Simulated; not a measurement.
# Short convergence ladders for Y (P-3m1, 2 atoms in the cell)

```xyz
2
Lattice="1.8195 -3.1515 0.0000 1.8195 3.1515 0.0000 0.0000 0.0000 5.7128" Properties=species:S:1:pos:R:3 pbc="T T T"
Y      1.8195     1.0505     1.4782
Y      1.8195    -1.0505     4.2846
```

Base method: PBE, PAW files (plane waves).

Base settings: basis.ecutwfc = 30.9 Ry; kpoints.mp_grid.grid = 10 10 6; hamiltonian.xc = pbe; hamiltonian.pseudopotentials = {kind: paw} (the program's default PAW files); scf.occupations.method = gaussian; scf.occupations.width = 0.0073 Ry.

The count of work is k-points × plane waves × bands × iterations; it is no time. 

**The cutoff for other potential files**

Level: DFT, PBE, plane waves, harder PAW files (source: dft).

In this ladder: hamiltonian.pseudopotentials = {kind: paw, source: dft}.

The second cell is the first with its lattice scaled by 0.98.

The mesh stays at the base's, so the ladder's end is converged at best in this setting alone.

The first pressure column holds the program's estimate of the finite-basis (Pulay) stress, which hides part of the cutoff error; the other is without it.

Only quantities that move along the ladder and can be compared are tabulated.

```csv
basis.ecutwfc,free energy less the last step's (meV/atom),energy of the compressed cell less the first (meV/atom),pressure (GPa),pressure without the Pulay estimate (GPa),largest difference of a force vector from the last step's (eV/Å),count of work / last
14 Ry,2118.92,11.51,-0.10,-43.30,0.020,0.13
16.9 Ry,541.50,20.67,0.38,-14.51,0.011,0.17
21.7 Ry,42.14,16.42,0.07,-1.66,0.000,0.21
26.1 Ry,2.23,17.26,0.11,-0.02,0.000,0.27
30.9 Ry,0.48,17.21,0.11,0.11,0.000,0.35
37.1 Ry,0.24,17.21,0.11,0.11,0.000,0.47
46.3 Ry,0.15,17.22,0.11,0.11,0.000,0.65
61.7 Ry,0.00,17.22,0.11,0.11,0.000,1.0
```

Coarsest basis.ecutwfc that holds the pressure within 0.05 GPa of the last step, with all finer ones: 21.7 Ry, at 0.21 of the last step's count of work; the step before is off by 0.27 GPa.

Coarsest basis.ecutwfc that holds the energy of the compressed cell less the first within 1 meV/atom of the last step, with all finer ones: 21.7 Ry, at 0.21 of the last step's count of work; the step before is off by 3.4 meV/atom.

Coarsest basis.ecutwfc that holds the pressure without the Pulay estimate within 1 GPa of the last step, with all finer ones: 26.1 Ry, at 0.27 of the last step's count of work; the step before is off by 1.8 GPa.

The energy difference between the two cells stays within 1 meV/atom of the last step's from 21.7 Ry on, the total only from 30.9 Ry on: much of the error is common to both cells and cancels.

At the lowest cutoff the pressure without the Pulay estimate lies 43.4 GPa under the last step's, the usual sign of Pulay stress in an incomplete plane-wave basis.

**The cutoff for other potential files**

Level: DFT, PBE, plane waves, norm-conserving files (source: dft).

In this ladder: hamiltonian.pseudopotentials = {kind: nc, source: dft}.

The second cell is the first with its lattice scaled by 0.98.

The mesh stays at the base's, so the ladder's end is converged at best in this setting alone.

The first pressure column holds the program's estimate of the finite-basis (Pulay) stress, which hides part of the cutoff error; the other is without it.

Only quantities that move along the ladder and can be compared are tabulated.

| basis.ecutwfc | free energy less the last step's (meV/atom) | energy of the compressed cell less the first (meV/atom) | pressure (GPa) | pressure without the Pulay estimate (GPa) | count of work / last |
|---|---|---|---|---|---|
| 32.3 Ry | 1976.28 | 16.12 | -0.23 | -31.05 | 0.11 |
| 39.7 Ry | 631.41 | 17.01 | 0.10 | -13.07 | 0.14 |
| 50.3 Ry | 98.52 | 17.16 | 0.11 | -3.02 | 0.21 |
| 61.4 Ry | 8.49 | 17.27 | 0.11 | -0.31 | 0.28 |
| 72 Ry | 0.62 | 17.32 | 0.12 | 0.09 | 0.42 |
| 86.4 Ry | 0.32 | 17.31 | 0.12 | 0.11 | 0.46 |
| 108 Ry | 0.07 | 17.32 | 0.12 | 0.12 | 0.65 |
| 144.1 Ry | 0.00 | 17.32 | 0.12 | 0.12 | 1.0 |

Coarsest basis.ecutwfc that holds the pressure without the Pulay estimate within 0.2 GPa of the last step, with all finer ones: 72 Ry, at 0.42 of the last step's count of work; the step before is off by 0.43 GPa.

Coarsest basis.ecutwfc that holds the energy of the compressed cell less the first within 1 meV/atom of the last step, with all finer ones: 39.7 Ry, at 0.14 of the last step's count of work; the step before is off by 1.2 meV/atom.

Coarsest basis.ecutwfc that holds the pressure within 0.2 GPa of the last step, with all finer ones: 39.7 Ry, at 0.14 of the last step's count of work; the step before is off by 0.35 GPa.

The energy difference between the two cells stays within 1 meV/atom of the last step's from 39.7 Ry on, the total only from 72 Ry on: much of the error is common to both cells and cancels.

At the lowest cutoff the pressure without the Pulay estimate lies 31.2 GPa under the last step's, the usual sign of Pulay stress in an incomplete plane-wave basis.

**The relaxed cell against the cutoff**

On Y (P6_3/mmc, 2 atoms in the cell): atoms on their sites.

In this ladder: relax = cell and atoms.

The mesh stays at the base's, so the ladder's end is converged at best in this setting alone.

Only quantities that move along the ladder and can be compared are tabulated.

| basis.ecutwfc | relaxed volume (Å³/atom) | relaxation steps |
|---|---|---|
| 15.4 Ry | 32.762 | 12 |
| 18.4 Ry | 32.876 | 8 |
| 21.7 Ry | 32.787 | 4 |
| 26.1 Ry | 32.804 | 4 |
| 30.9 Ry | 32.805 | 4 |
| 37.1 Ry | 32.804 | 4 |
| 46.3 Ry | 32.805 | 4 |
| 61.7 Ry | 32.805 | 4 |

Coarsest basis.ecutwfc that holds the relaxed volume within 0.066 Å³/atom of the last step, with all finer ones: 21.7 Ry; the step before is off by 0.071 Å³/atom.

On the base run: the starting cell has typed, rounded lattice constants, without a prior relaxation at this level. Its lattice was rescaled by up to half a per cent. One atom was moved a little off its site on purpose.

Keys are those of the program.
